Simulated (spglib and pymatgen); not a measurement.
## YbTlPd in P-62m

Space group P-62m (No. 189); a = 7.759 Å, b = 7.759 Å, c = 3.992 Å, α = 90.00°, β = 90.00°, γ = 120.00°

```tsv
atom	site	symmetry	x	y	z
Yb	3g	m2m	0.4000	0.4000	0.5000
Tl	3f	m2m	0.0000	0.2667	0.0000
Pd	1b	-62m	0.0000	0.0000	0.5000
Pd	2c	-6..	0.3333	0.6667	0.0000
```

Q: Decompose the zone-centre vibrations into irreducible representations and say which are IR or Raman active.

A: Point group -6m2, 9 atoms in the primitive cell, 27 modes. Γ = 2A1' + 2A2' + 7E' + A1'' + 4A2'' + 2E''. Acoustic: E' + A2''. IR active: 6E' + 3A2''. Raman active: 2A1' + 6E' + 2E''. Silent: 2A2' + A1''. (Labels as in phonopy's character tables, standard setting.)

The structure is the DFT-relaxed one (GGA, GGA+U or r2SCAN) of Materials Project entry mp-11548. Worked out with spglib and pymatgen to 0.01 Å.
